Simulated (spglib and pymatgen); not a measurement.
Space group Cmcm (No. 63); a = 4.4940 Å, b = 17.3454 Å, c = 11.9224 Å, α = β = γ = 90.00°

```csv
atom,site,symmetry,x,y,z
Cs,4c,m2m,0.0000,0.2529,0.2500
Sm,4a,2/m..,0.0000,0.0000,0.0000
Zn,4c,m2m,0.0000,0.5351,0.2500
Te,8f,m..,0.0000,0.6198,0.0630
Te,4c,m2m,0.0000,0.0606,0.7500
```

All Te atoms are moved by 0.15 Å along [110], the rest is kept.

Question: Give the symmetry of the changed crystal and its independent sites.

Answer: Monoclinic, point group m (order 2, from 8), Pearson symbol mP12. (No energy is implied.) Sites in one of the equivalent settings:

Space group Pm (No. 6); a = 4.494 Å, b = 11.922 Å, c = 8.959 Å, α = γ = 90.00°, β = 104.53°

```json
[
 {"atom": "Cs", "site": "1b", "symmetry": "m", "x": "0.7471", "y": "0.5000", "z": "0.4941"},
 {"atom": "Cs", "site": "1a", "symmetry": "m", "x": "0.2529", "y": "0.0000", "z": "0.5059"},
 {"atom": "Sm", "site": "2c", "symmetry": "1", "x": "0.0000", "y": "0.2500", "z": "0.0000"},
 {"atom": "Zn", "site": "1b", "symmetry": "m", "x": "0.4649", "y": "0.5000", "z": "0.9297"},
 {"atom": "Zn", "site": "1a", "symmetry": "m", "x": "0.5351", "y": "0.0000", "z": "0.0703"},
 {"atom": "Te", "site": "2c", "symmetry": "1", "x": "0.3802", "y": "0.3130", "z": "0.7771"},
 {"atom": "Te", "site": "2c", "symmetry": "1", "x": "0.6198", "y": "0.1870", "z": "0.2564"},
 {"atom": "Te", "site": "1a", "symmetry": "m", "x": "0.9394", "y": "0.0000", "z": "0.8955"},
 {"atom": "Te", "site": "1b", "symmetry": "m", "x": "0.0606", "y": "0.5000", "z": "0.1380"}
]
```

Coordinates from mp-12343 of the Materials Project (computed, not measured). Worked out with spglib and pymatgen to 0.01 Å.
